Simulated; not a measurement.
Diatomic LiAl+, multiplicity 2 (lowest of 2S+1 = 2, 4 at CCSD(T)/def2-TZVPP on PBE0 minima; our sources give no spin for the ground state, which may be another).

Seven points along R, fitted to fifth degree in 1/R; most abundant isotopes. In def2 and cc sets the state is the lowest found near the PBE0 minimum, followed along R.

Run with Gaussian orbitals. Each number belongs to the level named beside it.

Energies at PBE0/def2-TZVPP:

| R (Å) | E (hartree) |
|---|---|
| 2.819320 | -249.55587575 |
| 2.895108 | -249.55651185 |
| 2.964833 | -249.55681869 |
| 3.043653 | -249.55690627 |
| 3.122473 | -249.55677191 |
| 3.213419 | -249.55639857 |
| 3.319522 | -249.55573390 |

Task: With a reduced mass of 5.5681 u, find the minimum, the force constant and the constants.

Result: A fifth-degree polynomial in 1/R puts the minimum at r_e = 3.0325 Å with force constant 16.0 N/m. Then ω_e = (1/2πc)√(k/μ) = 221 cm⁻¹ and B_e = h/(8π²cμr_e²) = 0.3292 cm⁻¹; the cubic and quartic terms give α_e = 0.0055 and ω_e x_e = 1.9 cm⁻¹.
